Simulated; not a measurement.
# 1T-ZnBrI monolayer in a perpendicular field

Wanted: the out-of-plane response of the 1T-ZnBrI monolayer. A positive field points along +c.

Program: an electronic-structure code. Level of theory: plane-wave DFT, PBE-D3(BJ), built-in PAW (set soft_1); PAW set soft_1. Results are calculated unless marked as measured.

### Step 1. Starting point

The cell holds 3 atoms: 1 I, 1 Zn and 1 Br. Cell: a = 3.707 Å, b = 3.707 Å, c = 35.959 Å, α = 90.0°, β = 90.0°, γ = 120.0°. Vacuum lies along c.

### Step 2. Relaxing the slab

The starting cell is a guess, so the in-plane lattice and the atoms are relaxed first, with the slab cut off from its images along the normal.

The input, input.yaml:

```yaml
crystal:
  lattice:
    - [3.707297, 0.0, 0.0]
    - [-1.8536485, 3.2106133814, 0.0]
    - [0.0, 0.0, 35.9591155468]
  atoms:
    - { symbol: I, position: [0.6666666667, 0.3333333333, 0.4658067849] }
    - { symbol: Zn, position: [0.0, 0.0, 0.5053157599] }
    - { symbol: Br, position: [0.3333333333, 0.6666666667, 0.5341932151] }
  periodic: [true, true, false]
kpoints:
  mp_grid: { grid: [12, 12, 1] }
hamiltonian:
  xc: pbe
  dispersion: d3bj
  pseudopotentials: { kind: paw, paw: { folder: soft_1 } }
scf:
  occupations: { method: fermi_dirac, width: 0.05 }
  convergence: { dr2_threshold: 1.0e-09 }
relax:
  f_tol: 0.004
  max_steps: 90
  cell: {}
output:
  write_potential: true
  write_density: true
  volumetric_format: npy
```

Started as:

```console
dft run input.yaml --threads 2 --pin off --max-ram 3072MiB --backend cpu --events-out ev --progress --plain --runs-dir out
```

Numbers of over 12 decimals in the logs are rounded to 6 here.

The program printed:

```text
Warning: relax.cell: scf.convergence.dr2_threshold = 1e-9 eV is looser than the 1.93262159388e-10 eV advised for a relaxation that steers and ends on the stress (1e-10 eV for each atom of the cell: 3, times the square of relax.cell.stress_2d_tol = 0.05 N/m over 12.5 Å (the atoms' height at the walk's start and 5 Å past either face), 4.013e-2 GPa, over a crystal's default 0.05). What an SCF threshold leaves in a stress goes as its square root, and in the free energy as the threshold itself, and one threshold admits the most on a small cell: [figures from the program's tests cut] Set scf.convergence.dr2_threshold to 1.93262159388e-10 eV or tighter. [rest of the remark cut]
Engine: dft, aarch64-unknown-linux-gnu
Pseudopotentials: kind: paw
Pseudopotential: I, paw, valence charge 17, recommended cutoff 420 eV (normal), soft_1/I.paw
Pseudopotential: Zn, paw, valence charge 12, recommended cutoff 420 eV (normal), soft_1/Zn.paw
Pseudopotential: Br, paw, valence charge 7, recommended cutoff 420 eV (normal), soft_1/Br.paw
Functional definition: PBE
  parameter kappa = 0.804
  parameter beta = 0.066725
  exchange = pbe_x(kappa = kappa, mu = beta*pi^2/3)
  correlation = pbe_c(beta = beta)
Crystal: 3 atoms, lattice volume = 428.010 Å³
Basis set: ecut = 420 eV, 8401 PW (Γ), exchange–correlation on 50×50×486 points (8 copies of the dense FFT grid, shifted against one another)
Bands: 22, of which v1, the nominal top of the filled ones, is band 18 counted from 1 (17 counted from 0)
Symmetry: 6 space group operations
Space group: P3m1 (ITA 156), of the structure as read, at distance tolerance 7.5e-5 Å
k-points: 19 of 144 (time reversal used)
Non-local potential: I, projectors of the file, l = 0: 2, l = 1: 2, l = 2: 2, l = 3: 1
Non-local potential: Zn, projectors of the file, l = 0: 2, l = 1: 2, l = 2: 3, l = 3: 1
Non-local potential: Br, projectors of the file, l = 0: 2, l = 1: 2, l = 2: 2
PAW form: soft (Blöchl's): semilocal exchange-correlation on the pseudo side does not see the compensation charge
PAW one-centre angular grid: I, 590 points (default); XC on 64 Gauss nodes
PAW one-centre angular grid: Zn, 590 points (default); XC on 64 Gauss nodes
PAW one-centre angular grid: Br, 110 points (default); XC on 64 Gauss nodes
Initial density: superposition of atomic densities (neutral atoms: chi_scale 0, normalization atom)
Initial wavefunctions: pseudopotential atomic-orbital guess
Functional: x = pbe(κ = 0.804, μ = 0.219515), c = pbe(β = 0.066725)
iter 1 solved again at ethr=2.75e-3 eV; its pass at ethr=3.10e-3 eV (dr2=9.90e-1 eV) is discarded
SCF iter   1: F=—  HF=-13616.466067 eV  |F-HF|=—  |Δ(HF+E_count)|=         —  Δρ=1.18e-2  dr2=9.69e-1  ethr=2.75e-3  ⟨swp⟩=1.0  Hψ=4696  notcnv=0
preconditioner: auto → Resta (q_TF=auto, 1.806 Å⁻¹)  ε∞=1.6  [insulator: Δε(μ)=2.844 eV  Ē_g=11.405 eV  σ=0.050 eV  W_gap=1.00  n_scr=20 (ndim 8)  ℏωp=9.2 eV  f_vac=0.815  D(μ)=0.00/eV (n_scr^D=0)  ε∞_Penn≈1.6  vacuum switching on, ρ_ref=9.4e-3 e/Å³]
SCF iter   2: F=—  HF=-13616.230892 eV  |F-HF|=—  |Δ(HF+E_count)|=   2.35e-1  Δρ=8.72e-3  dr2=2.02e-1  ethr=2.69e-3  ⟨swp⟩=5.1  Hψ=1043  notcnv=0  defer=1
SCF iter   3: F=—  HF=-13616.180470 eV  |F-HF|=—  |Δ(HF+E_count)|=   5.04e-2  Δρ=2.70e-3  dr2=4.24e-2  ethr=5.61e-4  ⟨swp⟩=4.8  Hψ=1194  notcnv=0
SCF iter   4: F=—  HF=-13616.177930 eV  |F-HF|=—  |Δ(HF+E_count)|=   2.54e-3  Δρ=1.32e-3  dr2=9.45e-3  ethr=1.18e-4  ⟨swp⟩=4.6  Hψ=914  notcnv=0
SCF iter   5: F=—  HF=-13616.177813 eV  |F-HF|=—  |Δ(HF+E_count)|=   1.17e-4  Δρ=9.34e-4  dr2=2.52e-3  ethr=2.63e-5  ⟨swp⟩=3.4  Hψ=1031  notcnv=0
SCF iter   6: F=—  HF=-13616.177658 eV  |F-HF|=—  |Δ(HF+E_count)|=   1.56e-4  Δρ=1.74e-4  dr2=8.56e-5  ethr=7.00e-6  ⟨swp⟩=2.3  Hψ=728  notcnv=0
SCF iter   7: F=—  HF=-13616.177672 eV  |F-HF|=—  |Δ(HF+E_count)|=   1.38e-5  Δρ=4.99e-5  dr2=5.91e-6  ethr=2.38e-7  ⟨swp⟩=3.6  Hψ=991  notcnv=0
SCF iter   8: F=—  HF=-13616.177673 eV  |F-HF|=—  |Δ(HF+E_count)|=   1.16e-6  Δρ=1.32e-5  dr2=4.63e-7  ethr=1.64e-8  ⟨swp⟩=3.0  Hψ=829  notcnv=0
SCF iter   9: F=—  HF=-13616.177757 eV  |F-HF|=—  |Δ(HF+E_count)|=   8.39e-5  Δρ=3.71e-6  dr2=5.26e-8  ethr=1.29e-9  ⟨swp⟩=3.0  Hψ=901  notcnv=0
SCF iter  10: F=—  HF=-13616.177757 eV  |F-HF|=—  |Δ(HF+E_count)|=   2.79e-8  Δρ=1.25e-6  dr2=9.69e-9  ethr=1.46e-10  ⟨swp⟩=3.1  Hψ=974  notcnv=0
SCF iter  11: F=-13616.177757 eV  HF=-13616.177757 eV  |F-HF|=1.64e-11  |Δ(HF+E_count)|=   1.42e-9  Δρ=3.41e-7  dr2=5.17e-10  ethr=2.78e-12  ⟨swp⟩=11.3  Hψ=4055  notcnv=0
SCF 1 converged in 11 iterations: F = -13616.177757 eV  dr2 = 5.17e-10
  greatest PAW one-centre occupation: 0.999 electrons in one spin orbital (limit 2), on the I atom at site 0 (counted from 0), in its partial waves of l = 2
relax step   1: F+E_penalty+E_count = -13616.17775672 eV  Δ(F+E_penalty+E_count) = +0.000e0 eV  max|allowed force component| = 4.367e0 eV/Å  Δτ_max = 0.0000 Å  P = +13.277 N/m  Ω = 428.010 Å³  fix = [c, alpha, beta]  reactions: c +0.000 N/m  (11 SCF iters, accepted)
Crystal: 3 atoms, lattice volume = 433.938 Å³
Basis set: ecut = 420 eV, 8521 PW (Γ), exchange–correlation on 50×50×486 points (8 copies of the dense FFT grid, shifted against one another)
Initial density: handed on by an earlier stage of this run
Initial wavefunctions: those handed on with the density
iter 1 solved again at ethr=9.79e-5 eV; its pass at ethr=3.10e-3 eV (dr2=3.53e-2 eV) is discarded
SCF iter   1: F=—  HF=-13617.356040 eV  |F-HF|=—  |Δ(HF+E_count)|=         —  Δρ=3.07e-3  dr2=3.25e-2  ethr=9.79e-5  ⟨swp⟩=3.3  Hψ=3966  notcnv=0
preconditioner: auto → Resta (q_TF=auto, 1.802 Å⁻¹)  ε∞=1.6  [insulator: Δε(μ)=2.043 eV  Ē_g=11.381 eV  σ=0.050 eV  W_gap=1.00  n_scr=20 (ndim 8)  ℏωp=9.1 eV  f_vac=0.806  D(μ)=0.00/eV (n_scr^D=0)  ε∞_Penn≈1.6  vacuum switching on, ρ_ref=9.4e-3 e/Å³]
SCF iter   2: F=—  HF=-13617.352858 eV  |F-HF|=—  |Δ(HF+E_count)|=   3.18e-3  Δρ=1.40e-3  dr2=9.91e-3  ethr=9.02e-5  ⟨swp⟩=3.7  Hψ=800  notcnv=0
SCF iter   3: F=—  HF=-13617.353067 eV  |F-HF|=—  |Δ(HF+E_count)|=   2.10e-4  Δρ=7.46e-4  dr2=7.03e-3  ethr=2.75e-5  ⟨swp⟩=4.2  Hψ=1094  notcnv=0
SCF iter   4: F=—  HF=-13617.352249 eV  |F-HF|=—  |Δ(HF+E_count)|=   8.19e-4  Δρ=2.10e-4  dr2=2.00e-4  ethr=1.95e-5  ⟨swp⟩=2.4  Hψ=595  notcnv=0
SCF iter   5: F=—  HF=-13617.352297 eV  |F-HF|=—  |Δ(HF+E_count)|=   4.88e-5  Δρ=1.15e-4  dr2=3.88e-5  ethr=5.56e-7  ⟨swp⟩=3.1  Hψ=974  notcnv=0
SCF iter   6: F=—  HF=-13617.352290 eV  |F-HF|=—  |Δ(HF+E_count)|=   7.73e-6  Δρ=4.23e-5  dr2=7.62e-6  ethr=1.08e-7  ⟨swp⟩=2.4  Hψ=774  notcnv=0
[...]
SCF iter  10: F=-13617.734128 eV  HF=-13617.734128 eV  |F-HF|=2.84e-10  |Δ(HF+E_count)|=   9.26e-9  Δρ=1.95e-7  dr2=1.45e-10  ethr=2.78e-12  ⟨swp⟩=12.3  Hψ=3549  notcnv=0
SCF 3 converged in 10 iterations: F = -13617.734128 eV  dr2 = 1.45e-10
relax step   3: F+E_penalty+E_count = -13617.73412758 eV  Δ(F+E_penalty+E_count) = -3.818e-1 eV  max|allowed force component| = 1.014e-1 eV/Å  Δτ_max = 0.2000 Å  P = +1.997 N/m  Ω = 445.388 Å³  energy of the carried Pulay correction = -1.080e-3 eV  fix = [c, alpha, beta]  reactions: c +0.000 N/m  (10 SCF iters, accepted)
[...]
relax step   4: F+E_penalty+E_count = -13617.77348030 eV  Δ(F+E_penalty+E_count) = -3.935e-2 eV  max|allowed force component| = 3.007e-2 eV/Å  Δτ_max = 0.0262 Å  P = +0.792 N/m  Ω = 462.305 Å³  energy of the carried Pulay correction = -2.074e-3 eV  fix = [c, alpha, beta]  reactions: c +0.000 N/m  (9 SCF iters, accepted)
[...]
relax step   5: F+E_penalty+E_count = -13617.78151416 eV  Δ(F+E_penalty+E_count) = -8.034e-3 eV  max|allowed force component| = 4.653e-3 eV/Å  Δτ_max = 0.0174 Å  P = +0.099 N/m  Ω = 473.869 Å³  energy of the carried Pulay correction = -2.723e-3 eV  fix = [c, alpha, beta]  reactions: c +0.000 N/m  (8 SCF iters, accepted)
[...]
relax step   6: F+E_penalty+E_count = -13617.78156581 eV  Δ(F+E_penalty+E_count) = -5.165e-5 eV  max|allowed force component| = 4.972e-3 eV/Å  Δτ_max = 0.0021 Å  P = +0.008 N/m  Ω = 475.475 Å³  energy of the carried Pulay correction = -2.811e-3 eV  fix = [c, alpha, beta]  reactions: c +0.000 N/m  (7 SCF iters, accepted)
[...]
relax step   7: F+E_penalty+E_count = -13617.78156311 eV  Δ(F+E_penalty+E_count) = +2.702e-6 eV  max|allowed force component| = 2.757e-3 eV/Å  Δτ_max = 0.0008 Å  P = +0.000 N/m  Ω = 475.561 Å³  energy of the carried Pulay correction = -2.816e-3 eV  fix = [c, alpha, beta]  reactions: c +0.000 N/m  (7 SCF iters, accepted)
Basis set: ecut = 420 eV, 9457 PW (Γ), exchange–correlation on 54×54×486 points (8 copies of the dense FFT grid, shifted against one another)
Initial wavefunctions: pseudopotential atomic-orbital guess (no wavefunctions were taken with the density)
iter 1 solved again at ethr=9.30e-6 eV; its pass at ethr=3.10e-3 eV (dr2=3.35e-3 eV) is discarded
SCF iter   1: F=—  HF=-13617.773381 eV  |F-HF|=—  |Δ(HF+E_count)|=         —  Δρ=2.89e-4  dr2=2.08e-5  ethr=9.30e-6  ⟨swp⟩=4.6  Hψ=5272  notcnv=0
eigensolver tolerance schedule: the retry pair's looser diagonalisation over-reported the residual by 159.94 of it (diagonalisation noise at 0.93 of the residual, at the tolerance the schedule requests for it); recorded, not acted on — ethr = c·dr2/N_el stays at c = 1.0e-1
preconditioner: auto → Resta (q_TF=auto, 1.774 Å⁻¹)  ε∞=1.6  [insulator: Δε(μ)=2.119 eV  Ē_g=10.771 eV  σ=0.050 eV  W_gap=1.00  n_scr=20 (ndim 8)  ℏωp=8.7 eV  f_vac=0.801  D(μ)=0.00/eV (n_scr^D=0)  ε∞_Penn≈1.6  vacuum switching on, ρ_ref=8.4e-3 e/Å³]
SCF iter   2: F=—  HF=-13617.780240 eV  |F-HF|=—  |Δ(HF+E_count)|=   6.86e-3  Δρ=1.78e-4  dr2=2.99e-5  ethr=5.78e-8  ⟨swp⟩=3.8  Hψ=1145  notcnv=0
SCF iter   3: F=—  HF=-13617.783256 eV  |F-HF|=—  |Δ(HF+E_count)|=   3.02e-3  Δρ=6.06e-5  dr2=1.04e-5  ethr=5.78e-8  ⟨swp⟩=2.5  Hψ=721  notcnv=0
SCF iter   4: F=—  HF=-13617.783593 eV  |F-HF|=—  |Δ(HF+E_count)|=   3.37e-4  Δρ=5.44e-6  dr2=4.14e-7  ethr=2.89e-8  ⟨swp⟩=2.6  Hψ=740  notcnv=0
SCF iter   5: F=—  HF=-13617.783674 eV  |F-HF|=—  |Δ(HF+E_count)|=   8.13e-5  Δρ=3.02e-6  dr2=9.29e-8  ethr=1.15e-9  ⟨swp⟩=2.9  Hψ=701  notcnv=0
SCF iter   6: F=—  HF=-13617.783677 eV  |F-HF|=—  |Δ(HF+E_count)|=   3.31e-6  Δρ=1.46e-6  dr2=1.04e-8  ethr=2.58e-10  ⟨swp⟩=2.3  Hψ=571  notcnv=0
SCF iter   7: F=-13617.783679 eV  HF=-13617.783679 eV  |F-HF|=3.15e-7  |Δ(HF+E_count)|=   1.76e-6  Δρ=3.73e-7  dr2=4.07e-10  ethr=2.78e-12  ⟨swp⟩=16.6  Hψ=4245  notcnv=0
SCF 8 converged in 7 iterations: F = -13617.783679 eV  dr2 = 4.07e-10
relax step   8: F+E_penalty+E_count = -13617.78367944 eV  Δ(F+E_penalty+E_count) = -2.116e-3 eV  max|allowed force component| = 2.760e-3 eV/Å  Δτ_max = 0.0000 Å  P = -0.013 N/m  Ω = 475.561 Å³  fix = [c, alpha, beta]  reactions: c -0.000 N/m  stress off target by 1.28e-2 N/m on what of the cell is left free  SCF on the basis re-selected at this cell (its energy is not comparable with the rows above)  (7 SCF iters)
basis re-selected at this cell: Δ(F+E_penalty+E_count) = -2.116e-3 eV, ΔP = -0.013 N/m vs the last step (what re-selecting the basis moved, of the pressure what is left beyond the Pulay correction that the steps carried, after the strain that the cell walked since its last selection, with what the two solves' SCF thresholds leave and, on support functions, any second-order correction that the steps lacked; it is no measure of the basis error at this ecutwfc). The dense FFT grid was sized anew with the basis: this SCF ran on 27×27×243 points, the steps before it on 25×25×243, so part of this shift can come from that change (see relax.cell in the input reference). [rest of the remark cut]
WARN: The output density's exchange-correlation potential varies sharply where the density is thin. Do not read a vacuum level from v_tot or v_xc, or from such a field of the output density. On a cell that repeats whose density bears no net charge and no dipole along the vacuum's axis use v_es (v_loc + v_h of the components); under efield.dipole_correction with no amplitude use v_es + v_field, which holds any externa [...]
SCF converged after 7 iterations
Free energy (F): -13617.783679 eV
Harris-Foulkes:  -13617.783679 eV  (|F-HF|=3.15e-7)
Internal energy: -13617.783679 eV  (E = F + TS)
E sigma→0 (E₀):  -13617.783679 eV
Fermi energy:    -4.918905 eV
--- Per-component energies (eV) ---
  E_band       = -799.521388
  E_kinetic    = 435.992333
  E_local      = -70665.807078  (includes V_loc(G=0)·N_el)
  E_nonlocal   = 990.332519
  E_hartree    = 34732.727020
  E_xc         = -381.786295
  E_vxc        = -269.034528  (∫ρ·V_xc dr)
  E_paw        = -8996.912447  (= ΣΔE_a)
  E_vpaw       = -756.454252  (= ΣTr[D̂ρ^β])
  E_aug_tail   = -0.002722  (compensation charges beyond the density's cutoff)
  E_ewald      = 30268.352587
  E_disp       = -0.679596  (pairwise vdW)
  E_smearing   = -0.000000  (= −TS)
  E_closure    = -0.000000  (closes the sum)
  Σ components = -13617.783679   (vs F -13617.783679, Δ=0.00e0)
--- Forces (eV/Å), atoms counted from 1 ---
  atom   1  I      0.00000000     0.00000000     0.00241605
  atom   2  Zn    -0.00000000     0.00000000    -0.00275951
  atom   3  Br     0.00000000    -0.00000000     0.00034347
  max |Σ_I F_I| component: 1.30e-8 eV/Å
--- 2D stress c σ (N/m, compression-positive) ---
       -0.012815       0.000000      -0.000000
        0.000000      -0.012815       0.000000
       -0.000000       0.000000      -0.000000
  P = ½ c Tr σ = -0.0128 N/m
--- Band table (eV; the first three rows and the last of 19) ---
  k-point 0: bands = [... 14 lower, -7.2820, -7.2820, -5.9836, -5.9836, -3.3944, -1.3313 (-1.3313°), -0.5210, -0.1544]
  k-point 1: bands = [... 14 lower, -7.4009, -7.3496, -6.3578, -6.0380, -3.1513, -1.0153 (-1.0153°), -0.5150, -0.1733]
  k-point 2: bands = [... 14 lower, -7.5292, -7.3337, -7.1134, -6.1743, -2.7990, -0.9461 (-0.9461°), -0.2940, 0.0958]
  k-point 18: bands = [... 14 lower, -9.2167, -8.8670, -7.3926, -7.0090, -3.0648, -0.0155, 0.7165, 1.5913]
  ° read free of the cell's end (the report's vacuum.weakly_bound_levels)
--- Relaxed structure (7 steps of the walk, 7 accepted, 1 SCFs on fresh bases) ---
  F+E_penalty+E_count = -13617.78367944 eV   max|allowed force component| = 2.760e-3 eV/Å   (the final SCF, on the basis selected at the relaxed cell)
  cell:  # Å, volume = 475.5609 Å³
    - [3.907808, 1.484081941202893e-17, 0]
    - [-1.953904, 3.384261, 0]
    - [0, 0, 35.9591155468]
  atoms:
    - { symbol: I, position: [0.666667, 0.333333, 0.457470] }
    - { symbol: Zn, position: [-1.0603088016709744e-18, 0, 0.503839] }
    - { symbol: Br, position: [0.333333, 0.666667, 0.544007] }
```

Run time: 97 s. Hardware: 2 threads of Arm Neoverse V1, shared host; peak memory 0.68 GiB; 3.2 min of CPU time.

The steps of the relaxation:

```
step  energy less that of the first step (eV)  largest force component (eV/Å)  volume (Å³)
   1                                   0.0000                          4.3668       428.01
   2                                  -1.1746                          2.0207       433.94
   3                                  -1.5564                          0.1014       445.39
   4                                  -1.5957                          0.0301       462.31
   5                                  -1.6038                          0.0047       473.87
   6                                  -1.6038                          0.0050       475.48
   7                                  -1.6038                          0.0028       475.56
  8*                                  -1.6059                          0.0028       475.56
```

Relaxation steps marked * repeat the geometry before them on a plane-wave basis chosen anew for their cell, so energy and pressure can jump there.

Forces are held to the 6 operations that the run works with; a distortion that breaks them can't arise in this run.

| cell as run | before | after | change |
| --- | --- | --- | --- |
| a (Å) | 3.707 | 3.908 | +5.4 % |
| b (Å) | 3.707 | 3.908 | +5.4 % |

The atoms that moved most (Å, along periodic axes as changes of fractional coordinates times the final cell, across vacuum about the mean position):

| atom | dx | dy | dz | length |
| --- | --- | --- | --- | --- |
| Br3 | 0.000 | 0.000 | 0.353 | 0.353 |
| I1 | 0.000 | 0.000 | -0.300 | 0.300 |
| Zn2 | 0.000 | 0.000 | -0.053 | 0.053 |

The relaxed structure:

```xyz
3
Lattice="3.9078 0.0000 0.0000 -1.9539 3.3843 0.0000 0.0000 0.0000 35.9591" Properties=species:S:1:pos:R:3
I     1.9539    1.1281   16.4502
Zn    0.0000    0.0000   18.1176
Br    0.0000    2.2562   19.5620
```

Numbers from this step:

| Quantity | Value |
| --- | --- |
| gap on the k-mesh | 2.120 eV |

The lattice constant a goes from 3.707 to 3.908 Å.

[end of part 1 of 2]

[Logs are printed without paths, hosts, clocks, repeated set-up lines and the standing remarks that a program may print on its own settings, such as how far it seeks lower states.]

[Hosts, paths, dates, database ids (printed as entryN), source tags and the programs' standing remarks are cut or masked in the printed files.]

[Maps of the electrostatic potential energy from the program leave out the sawtooth potential of an applied field or a dipole correction, so their vacuum need not be flat; planar profiles and work functions include it.]
